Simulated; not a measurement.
DFT, PBE, plane waves, the program's default PAW files: RbCu3S2 (from the phase in space group 12, mp-10985) (S4Cu6Rb2), 12 atoms, spin-polarised from a ferromagnetic start (1 μB on Cu), ending non-magnetic. Basis and mesh were picked for this test and aren't claimed converged.

```yaml
cell: 7.55, 7.55, 8.46 Å; 111, 111, 29.8°
task: single point
k mesh: 6×6×4
hamiltonian.xc: pbe
kind_of_files: paw
scf.occupations.method: fermi_dirac
scf.occupations.width: 0.05 eV
output.forces: true
magnetization.spin_polarized: true
binding of workers (--pin): off
k-point pools (--kpoint-pools): 1
memory maximum (--max-ram): 8GiB
accuracy: medium (default)
basis.precision: auto (default)
basis.xc_grid: 2 (default)
scf.eigensolver.kind: auto (default)
scf.convergence.dr2_threshold: 1e-07 (default)
scf.lower_state_search: light (default)
k-points after symmetry (for each spin): 47
bands_at_the_start: 98
electrons: 156
plane waves at Γ: 4371
cutoff (eV): 420
FFT grid: 54×54×60
symmetry_operations: 4
```

Settings of this run: scf.mixing.algorithm = anderson, scf.mixing.preconditioner = auto, scf.mixing.ndim = 1; 4 threads.

```
iteration  dr2 (eV)     Hψ
---------  --------  -----
1            1.02e2  36788
2            8.08e0  22033
3            7.44e0  17680
4            2.12e0  11376
5            1.34e0   8828
6           6.77e-1   8835
7           3.95e-1   9751
8           2.33e-1   9313
9           1.44e-1   9135
10          9.14e-2   8304
11          5.95e-2   8132
12          3.93e-2   8087
13          2.64e-2   8035
14          1.79e-2   8034
…                 …      …
26          2.46e-4   8036
27          1.75e-4   8036
28          1.25e-4   8036
29          8.93e-5   8036
30          6.39e-5   9200
31          4.58e-5   8036
32          3.29e-5   8036
33          2.37e-5   8036
…                 …      …
44          7.05e-7   8036
45          5.18e-7   8036
46          3.82e-7   8036
47          2.82e-7   8036
48          2.08e-7   8036
49          1.55e-7   8036
50          1.15e-7   8036
51          8.53e-8  14898
```

It converged after 51 SCF iterations (all cycles of the run, searches included).

Task: Which change of one setting makes this cycle converge in far fewer steps?

Result: Several could match; the one computed here: scf.mixing.ndim = not set (21 SCF iterations (all cycles of the run, searches included)) or scf.mixing.ndim = 16 (21 SCF iterations (all cycles of the run, searches included)) or scf.mixing.ndim = 4 (22 SCF iterations (all cycles of the run, searches included)), all else kept. The first change moves the result by: energy under 0.001 meV/atom, forces (largest component) 0.18 meV/Å, magnetization under 0.001 μB/atom, absolute magnetization under 0.001 μB/atom. Counts are of single runs.

Keys are those of the program.
